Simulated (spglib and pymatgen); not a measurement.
**K$_{2}$Hg$_{3}$(GeS$_{4}$)$_{2}$ structure problem**

Input:

```xyz
30
Lattice="19.4156 0.0000 0.0000 0.0000 4.8910 4.1964 0.0000 -4.8910 4.1964" Properties=species:S:1:pos:R:3 pbc="T T T"
K     17.1519     1.9664     5.4931
K      2.2637    -1.9664     5.4931
K     11.9715    -2.9246     5.4931
K      7.4441     2.9246     5.4931
Ge    16.7896    -2.8355     5.5473
Ge     2.6260     2.8355     5.5473
Ge    12.3337     2.0555     5.5473
Ge     7.0818    -2.0555     5.5473
Hg    14.6527    -0.4444     2.8708
Hg     4.7628     0.4444     2.8708
Hg    14.4706    -0.4444     7.0671
Hg     4.9450     0.4444     7.0671
Hg     0.0000     0.0000     0.1668
Hg     9.7078     0.0000     4.3632
S     12.2844    -0.9873     2.6112
S      7.1311     0.9873     2.6112
S     16.8389    -0.9873     6.8076
S      2.5766     0.9873     6.8076
S     16.9859     0.1917     2.5720
S      2.4297    -0.1917     2.5720
S     12.1375     0.1917     6.7684
S      7.2781    -0.1917     6.7684
S     18.6793    -2.6462     4.3348
S      0.7362     2.6462     4.3348
S     10.4440     2.2448     4.3348
S      8.9716    -2.2448     4.3348
S     14.9958    -2.8657     4.3235
S      4.4198     2.8657     4.3235
S     14.1276     2.0252     4.3235
S      5.2880    -2.0252     4.3235
```

Find the space group, the conventional cell and the occupied Wyckoff positions.

Orthorhombic, point group mm2, Pearson symbol oS60; the primitive cell holds 30 atoms. Sites, in one of the equivalent choices of origin:

Space group Aea2 (No. 41); a = 19.416 Å, b = 9.782 Å, c = 8.393 Å, α = 90.00°, β = 90.00°, γ = 90.00°

| atom | site | symmetry | x | y | z |
|---|---|---|---|---|---|
| K | 8b | 1 | 0.1166 | 0.2990 | 0.1545 |
| Ge | 8b | 1 | 0.3647 | 0.2899 | 0.1610 |
| Hg | 8b | 1 | 0.2453 | 0.0454 | 0.3420 |
| Hg | 4a | ..2 | 0.0000 | 0.0000 | 0.0199 |
| S | 8b | 1 | 0.3673 | 0.1009 | 0.3111 |
| S | 8b | 1 | 0.3749 | 0.4804 | 0.3064 |
| S | 8b | 1 | 0.4621 | 0.2705 | 0.0165 |
| S | 8b | 1 | 0.2724 | 0.2930 | 0.0151 |

Structure: Materials Project mp-17792, relaxed with DFT. (spglib and pymatgen; tolerance 0.01 Å.)
